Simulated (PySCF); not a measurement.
# Computed properties of Si(H)2(Cl)(OH) (ClH3OSi), SMILES O[SiH2]Cl

ClH3OSi, SMILES Cl[SiH2]O. Geometry: r2SCAN-D4/def2-TZVP. The values are those of a single conformer. All values are computed for the isolated molecule unless a solvent is named; none is compared with measurement here.

**Structure.** All 12 harmonic modes at r2SCAN-D4/def2-TZVP (PySCF) are real, so it is a minimum. With heavy atoms numbered as in [SiH2:1]([OH:2])[Cl:3], the shortest bond between them is Si1–O2 at 1.635 Å and the longest Si1–Cl3 at 2.058 Å.

**Vibrations.** The strongest infrared lines (harmonic, unscaled, degenerate partners summed) lie at 908 cm⁻¹ (211 km/mol, H 91 %), 834 cm⁻¹ (158 km/mol, H 59 %, O 33 %, Si 8 %), 2235 cm⁻¹ (113 km/mol, H 97 %). The softest mode is at 203 cm⁻¹ and the zero-point energy is 20.6 kcal/mol.

**Electronic structure.** ωB97X/def2-TZVPD (PySCF) places the frontier levels at -11.36 and 1.42 eV, a gap of 12.78 eV, and gives a dipole moment of 1.44 D and a mean polarisability of 44.4 bohr³.

**Excitations.** TDA-CAM-B3LYP/def2-SVPD (PySCF) has S1 at 7.69 eV (161 nm, f = 0.002, weak); the most intense of the 10 singlets computed lies at 9.16 eV (f = 0.08). T1 (TDA) is at 7.34 eV, 0.35 eV under S1. No vertical singlet excitation falls in the visible range (under 3.1 eV).

**NMR.** GIAO shifts at PBE0/pcSseg-2 (PySCF) (non-relativistic, atoms alike by connectivity averaged): ¹H from 2.1 to 5.6 ppm against TMS; ²⁹Si at -16.2 ppm against TMS. Without spin–orbit terms, shifts of atoms bonded to Cl or Br come out too high.
